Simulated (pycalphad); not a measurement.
All values are pycalphad results on the COST 507 light-alloy database (1999) (1 atm), not direct measurements. No gas phase is included, though pure Mg would boil below 1450 K. The database dates from 1999; later assessments differ in places, in temperatures and in the compounds included. Not assessed as a whole: an extrapolation from subsystems, which can miss ternary compounds. Amounts are mole fractions of atoms.

Task: Give the equilibrium state of Mg-2.5Al-3.057Cr-5.665Cu (wt.%) at 725 K.

Result: hcp, fraction 0.923, with 0.38 Al, <0.01 Cr, 0.04 Cu wt.%; LAVES_C15, fraction 0.054, with 15.8 Al, <0.01 Cr, 64.6 Cu wt.%; ALCR2, fraction 0.023, with 20.6 Al, 79.4 Cr, no Cu wt.%.

Task: Give the equilibrium state of Mg-2.5Al-3.057Cr-5.665Cu (wt.%) at 1450 K.

Result: 
```
T = 1450.00 K, P = 101325 Pa, N = 1 mol of atoms
G = -86929 J/mol, H = 43243 J/mol, S = 89.77 J/(mol K)  (SER reference)
chemical potentials (J/mol): Mg -84880, Al -121903, Cr -67792, Cu -147155
phase             fraction      x(Mg)      x(Al)      x(Cr)      x(Cu)
LIQUID              0.9829     0.9545     0.0216   0.000588     0.0233
BCC_A2              0.0171   0.000115     0.1490     0.8509   2.88e-09
```

Database names, with the compositions (at.%) that they take in these runs: ALCR2: Cr 67 Al 33; LAVES_C15: Cu 42-44 Mg 33 Al 23-25. BCC_A2 is bcc. An entry "none" or "no" means that the model of the phase leaves that element out.
